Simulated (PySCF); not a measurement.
Gas-phase reaction: GeH4 + 4 SiH3 + Ge3H8 → 4 H3SiGeH3

Computed with PySCF and rigid-rotor harmonic-oscillator thermochemistry at 1 bar. † marks an energy on the PBE0/def2-TZVP geometry and frequencies; other levels use their own. 6-31G* has spherical d functions here. Open shells (unrestricted): SiH3 (multiplicity 2); the rest are closed-shell singlets. B3LYP is the form with VWN-RPA correlation. Ge: all electrons, no relativistic terms.

r2SCAN/def2-TZVP† gives ΔH°(298 K) = -588 kJ.

What do HF/6-31G*, B3LYP/def2-TZVP†, M06-2X/def2-TZVP† give?

HF/6-31G*: -462 kJ; B3LYP/def2-TZVP†: -590 kJ; M06-2X/def2-TZVP†: -593 kJ. For scale, ΔH°(298 K) is -588 kJ at this level, -646 kJ at ωB97M-V/def2-TZVP†, and runs from -696 to -449 kJ over the 18 levels computed.
